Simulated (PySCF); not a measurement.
Gas-phase reaction: HCl + CH₃C(CH₃)₂CH₃ → CH₃Cl + C₄H₁₀ (isobutane)

Method: PySCF energies plus ideal-gas RRHO corrections (1 bar). 'Table' is the NASA 1993 thermochemical table (part measured, part estimated). † marks an energy on the PBE0/def2-TZVP geometry and frequencies; other levels use their own. MP2 freezes the core. 6-31G* has spherical d functions here. All species are closed-shell singlets. B3LYP is the form with VWN-RPA correlation. MP2 isn't extrapolated to the basis-set limit; its ΔH°(298 K) is 59.9 kJ in def2-SVP and 50.0 kJ in def2-TZVPP. The harmonic model lacks anharmonicity and excited electronic states, which grow with temperature; levels with a mode under 35 cm⁻¹ are left out. Internal rotation in CH₃C(CH₃)₂CH₃, C₄H₁₀ (isobutane) is treated as a harmonic vibration of one conformer, which makes the entropy rough. The table's entry may be an old estimate for CH₃C(CH₃)₂CH₃ (not checked at source).

| level | ΔH°(298 K), kJ | minus table | ΔG°(2000 K), kJ |
|---|---|---|---|
| table | 42.4 | - | 3.1 |
| B3LYP/def2-TZVP† | 23.1 | -19.3 | -25.2 |
| HF/6-31G* | 12.9 | -29.5 | -39.6 |
| MP2/def2-TZVPP† | 50.0 | 7.6 | 1.6 |
| PBE/def2-SVP | 33.5 | -8.9 | -16.2 |
| LDA/def2-TZVP† | 45.4 | 3.0 | -2.9 |
| ωB97X-V/def2-TZVP† | 36.7 | -5.7 | -11.7 |
